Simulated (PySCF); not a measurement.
Gas-phase reaction: ZrOCl₂ + 2 ClO ⇌ ZrCl₄ + O₃

Method: PySCF energies (xtb for GFN2) plus ideal-gas RRHO corrections (1 bar). † marks an energy on the PBE0/def2-TZVP geometry and frequencies; other levels use their own. Open shells (unrestricted): ClO (multiplicity 2); the rest are closed-shell singlets. GFN2 has no spin-polarisation term. Spin-orbit splitting is ignored; it lowers the true energy and changes the entropy of ClO. B3LYP is the form with VWN-RPA correlation. Zr: scalar-relativistic def2 core potential, no spin-orbit coupling. ZrOCl₂: computed as isolated molecules; such fragments, hydroxides, amides, oligomers or adducts are transient or little studied in the gas. Strong static correlation: O₃.

```tsv
level	ΔH°(298 K), kJ
B3LYP/def2-TZVP†	?
BLYP/def2-TZVP†	-282
GFN2-xTB	-490
PBE/def2-SVP	-393
PBE0/def2-TZVP	-284
r2SCAN/def2-TZVP†	-308
LDA/def2-TZVP†	?
ωB97M-V/def2-TZVP†	?
ωB97X-V/def2-TZVP†	?
```

**Question.** Fill in the missing entries.

**Answer.** 
- B3LYP/def2-TZVP†, ΔH°(298 K), kJ: -267
- LDA/def2-TZVP†, ΔH°(298 K), kJ: -386
- ωB97M-V/def2-TZVP†, ΔH°(298 K), kJ: -284
- ωB97X-V/def2-TZVP†, ΔH°(298 K), kJ: -284
